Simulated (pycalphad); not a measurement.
CALPHAD calculation (pycalphad, COST 507 light-alloy database (1999)), 1 atm. No gas phase is included, though pure Zn would boil below 1210 K. The data set is of 1999 and partly superseded. Phase fractions are per mole of atoms.

### Question
Give the equilibrium state of Cr-36.75Zn (at.%) at 1210 K.

### Answer
bcc, fraction 0.608, with <0.01 Zn at.%; liquid, fraction 0.392, with 93.7 Zn at.%.

### Question
Give the equilibrium state of Cr-36.75Zn (at.%) at 610 K.

### Answer
```
T = 610.00 K, P = 101325 Pa, N = 1 mol of atoms
G = -21860 J/mol, H = 7850 J/mol, S = 48.71 J/(mol K)  (SER reference)
chemical potentials (J/mol): Cr -17466, Zn -29422
phase             fraction      x(Cr)      x(Zn)
BCC_A2              0.6043     1.0000   4.38e-05
CRZN13              0.3957     0.0714     0.9286
```

Database names, with the compositions (at.%) that they take in these runs: CRZN13: Zn 93 Cr 7. BCC_A2 is bcc.
